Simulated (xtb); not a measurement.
Be(H)(NMe2) (C2H7BeN), SMILES C[N]([BeH])C. All values are semi-empirical tight-binding results from xtb (GFN2-xTB unless named), good for trends rather than for accurate numbers. Geometry: GFN2-xTB.

For metal compounds this method's bond lengths and energies can be far off.

Computed properties:
```json
{
 "point_group_as_xtb_finds_it": "C2v",
 "orbital_gap": "4.80 eV",
 "zero_point_energy": "54.6 kcal/mol",
 "G − E(el) at 298.15 K (modified RRHO)": "37.3 kcal/mol"
}
```

Give the IR lines (harmonic; lines under 4 % of the strongest left out, lines within 3 cm⁻¹ merged). (Estimate from the structure and the level; the computed values follow.)

ν (cm⁻¹): 367 (vs), 425 (s), 1066 (w), 1184 (w), 1311 (w), 2105 (s), 2858 (m), 2888 (w), 2899 (m), 3013 (m) (against the strongest line: vs over 80 %, s over 45 %, m over 15 %, w over 4 %, vw less)
